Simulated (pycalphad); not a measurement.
# Effect of Sn content in Zn-Sn

CALPHAD calculation (pycalphad, COST 507 light-alloy database (1999)), 1 atm. The database dates from 1999; later assessments differ in places, in temperatures and in the compounds included. Amounts are mole fractions of atoms.

One of these alloys has its liquidus at 371 °C, its solidus at 199 °C, and holds HCP_ZN 0.78, BCT_A5 0.22 at 127 °C. Which?
A. Zn-93.87Sn (wt.%)
B. Zn-78.7Sn (wt.%)
C. Zn-34.32Sn (wt.%)

C, Zn-34.32Sn (wt.%). The others: Zn-78.7Sn (wt.%), liquidus 286, solidus 199; Zn-93.87Sn (wt.%), liquidus 205, solidus 199

HCP_ZN is hcp (Zn); BCT_A5 is bct (Sn).
